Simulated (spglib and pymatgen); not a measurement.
A powder of Rb$_{2}$NaBiCl$_{6}$ is cubic.

Simulated powder pattern, Fe Kα, λ = 1.93735 Å (kinematic, ideal powder, no thermal factors, no anomalous dispersion; the 18 strongest lines at most, above 1 %, up to 2θ = 90°):

```tsv
2θ (°)	I/Imax (%)
17.62	64
20.38	19
28.97	100
34.12	40
35.68	10
41.44	71
45.35	18
46.60	8.9
51.35	46
54.72	16
60.04	48
63.10	16
68.03	21
70.90	5.7
75.58	16
78.34	9.3
82.89	26
85.59	11
```

Problem. What lattice and cell parameters give these lines?

Solution. With 1/d² = (h² + k² + l²)/a², the values of sin²θ stand in the ratios 3 : 4 : 8 : 11 : 12 : 16 : 19 : 20 : 24 : 27 : 32 : 35 : 40 : 43 : 48 : 51 : 56 : 59. Centring F, a = b = c = 10.952 Å, α = β = γ = 90.00°. Lines: 17.62° (111), 20.38° (200), 28.97° (220), 34.12° (311), 35.68° (222), 41.44° (400), 45.35° (331), 46.60° (420), 51.35° (422), 54.72° (511)+(333), 60.04° (440), 63.10° (531), 68.03° (620), 70.90° (533), 75.58° (444), 78.34° (551)+(711), 82.89° (642), 85.59° (731)+(553). The structure behind the pattern has space group Fm-3m (No. 225); the lines alone need not fix it.

Coordinates from mp-989520 of the Materials Project (computed, not measured). Worked out with spglib and pymatgen to 0.01 Å.
